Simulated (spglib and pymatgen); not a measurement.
# Ta₂Ni₃Te₅: one structure

Ta2Ni3Te5: orthorhombic, a = 14.2949 Å, b = 3.7269 Å, c = 17.8016 Å, α = 90.00°, β = 90.00°, γ = 90.00°.

Problem. Compute d for (121) and (313) and their interplanar angle.

Solution. d(121) = 1.838 Å, d(313) = 2.631 Å, angle between normals 35.6°; both lie in the zone [1 0 -1].

Problem. Compute d for (-2 0 3) and (-1 2 -1) and their interplanar angle.

Solution. d(-2 0 3) = 4.566 Å, d(-1 2 -1) = 1.838 Å, angle between normals 89.8°; both lie in the zone [-6 -5 -4].

Problem. Give the spacings of the planes (302) and (110) and the angle between them.

Solution. d(302) = 4.201 Å, d(110) = 3.606 Å, angle between normals 77.1°; both lie in the zone [-2 2 3].

The structure is the DFT-relaxed one (GGA, GGA+U or r2SCAN) of Materials Project entry mp-1208475. Worked out with spglib and pymatgen to 0.01 Å.
